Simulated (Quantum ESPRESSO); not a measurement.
```
CELL_PARAMETERS angstrom
      0.00000     5.49843     5.49843
      5.49843     0.00000     5.49843
      5.49843     5.49843     0.00000
ATOMIC_POSITIONS crystal
  Cs 0.75000 0.75000 0.75000
  Cs 0.25000 0.25000 0.25000
  Rb 0.50000 0.50000 0.50000
  Al 0.00000 0.00000 0.00000
  Cl 0.78610 0.21390 0.21390
  Cl 0.21390 0.78610 0.78610
  Cl 0.21390 0.78610 0.21390
  Cl 0.78610 0.21390 0.78610
  Cl 0.21390 0.21390 0.78610
  Cl 0.78610 0.78610 0.21390
```
Geometry: a computed entry of the Materials Project; it was not checked against measured cells. It is Cs2RbAlCl6 in Fm-3m; whether this form has been observed was not checked. Stability against distortions was not tested.

A lattice sum over point charges, one formal value an element (Cs +1, Rb +1, Al +3, Cl -1), with no Sternheimer factor, costs far less than a self-consistent run. Taken along the main axis of each site's self-consistent tensor, it gives:

```csv
site,"V along that axis, point charges (a.u.)"
"Cl (atoms 5, 6, 7, 8, 9, 10)",0.058
```

Task: How do the values of the PAW reconstruction of the field gradient on a scalar-relativistic PBE ground state (a modified build of Quantum ESPRESSO, JTH datasets) compare?

Result: 
| site | Vzz, PAW (a.u.) | PAW over point charges |
|---|---|---|
| Cl | 1.095 | 19 |
  Cores are frozen. Against all-electron runs on small test molecules, this scheme's |Vzz| missed by −3 to −9 % on Cl.
